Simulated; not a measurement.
Breaking a bond: SH, doublet.

Computed with: CASSCF(7,5)/aug-cc-pVDZ.

The active space was taken from AVAS on the full valence shells. The lowest solution found at each distance is kept, so the active orbitals can change their character along the curve. Natural occupation numbers of the active orbitals:

```tsv
R / Å	occupations
1.03	2.00 2.00 1.99 1.00 0.02
1.07	2.00 2.00 1.99 1.00 0.02
1.16	2.00 1.99 1.99 1.00 0.02
1.22	2.00 2.00 1.98 1.00 0.02
1.24	2.00 2.00 1.98 1.00 0.02
1.33	2.00 2.00 1.98 1.00 0.03
1.35	2.00 2.00 1.98 1.00 0.03
1.39	2.00 2.00 1.97 1.00 0.03
1.42	2.00 2.00 1.97 1.00 0.03
1.48	2.00 2.00 1.96 1.00 0.04
1.56	2.00 2.00 1.95 1.00 0.05
1.67	2.00 2.00 1.93 1.00 0.07
1.80	2.00 2.00 1.90 1.00 0.10
2.01	2.00 2.00 1.82 1.00 0.18
2.24	2.00 2.00 1.70 1.00 0.30
2.42	2.00 2.00 1.59 1.00 0.42
2.66	2.00 2.00 1.43 1.00 0.57
2.99	2.00 2.00 1.26 1.00 0.74
3.30	2.00 2.00 1.16 1.00 0.84
3.64	2.00 2.00 1.10 1.00 0.90
4.08	2.00 2.00 1.05 1.00 0.95
4.76	2.00 2.00 1.02 1.00 0.98
5.31	2.00 2.00 1.01 1.00 0.99
```
